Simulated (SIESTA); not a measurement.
SIESTA 5.4.2, DFT, PBE, numerical atomic orbitals DZP, PseudoDojo PBE standard norm-conserving (rewritten from UPF to PSML): MgTe (from the phase in space group 186, mp-1039), 4 atoms. Basis and mesh were picked for this test and aren't claimed converged.

```yaml
cell: 4.59, 4.59, 7.44 Å; 90, 90, 120°
task: scf
k mesh: 6×6×4
PAO.BasisSize: DZP
PAO.EnergyShift: 0.01 Ry
MeshCutoff: 300 Ry
ElectronicTemperature: 300 K
MaxSCFIterations: 200
SCF.DM.Tolerance: 0.0001
Diag.ParallelOverK: true
SolutionMethod: diagon (default)
Diag.Algorithm: Divide-and-Conquer (default)
SCF.H.Tolerance: 0.001 eV (default)
k-points: 89
basis_orbitals: 54
electrons: 52
real_space_mesh: 48×48×80
```

Settings of this run: SCF.Mixer.Method = linear, SCF.Mixer.Weight = 0.25, SCF.Mixer.History = 6, SCF.Mix = Hamiltonian; 2 ranks.

```tsv
iteration	FreeEng (eV)	dDmax	dHmax (eV)
1	-8933.753778	1.691890	5.012055
2	-8933.887633	0.012434	3.434745
3	-8933.942860	0.008700	2.367212
4	-8933.966726	0.006054	1.639948
5	-8933.977488	0.004180	1.141245
6	-8933.982509	0.002912	0.797216
7	-8933.984911	0.002202	0.558648
8	-8933.986080	0.001620	0.392482
9	-8933.986655	0.001169	0.276322
10	-8933.986941	0.000831	0.194877
11	-8933.987083	0.000600	0.137632
12	-8933.987154	0.000431	0.097318
13	-8933.987190	0.000309	0.068881
14	-8933.987208	0.000220	0.048796
15	-8933.987217	0.000157	0.034593
16	-8933.987222	0.000112	0.024541
17	-8933.987224	0.000079	0.017421
18	-8933.987225	0.000056	0.012374
19	-8933.987226	0.000040	0.008794
20	-8933.987226	0.000028	0.006253
21	-8933.987226	0.000020	0.004449
22	-8933.987226	0.000014	0.003167
23	-8933.987226	0.000010	0.002255
24	-8933.987226	0.000007	0.001607
25	-8933.987226	0.000005	0.001146
26	-8933.987226	0.000004	0.000818
```

It converged after 26 SCF iterations.

**Question.** Which change of one setting makes this cycle converge in far fewer steps?

**Answer.** Several could match; the one computed here: SCF.Mixer.Method = Pulay (8 SCF iterations) or SCF.Mixer.Method = Broyden (9 SCF iterations), all else kept. With more settings changed, the fewest of all runs of this system: SCF.Mixer.Method = Pulay, SCF.Mixer.Weight = 0.5 (6). The first change moves the result by: energy equal as printed, forces (largest component) 0.0010 meV/Å, pressure under 0.001 GPa. Counts are of single runs.
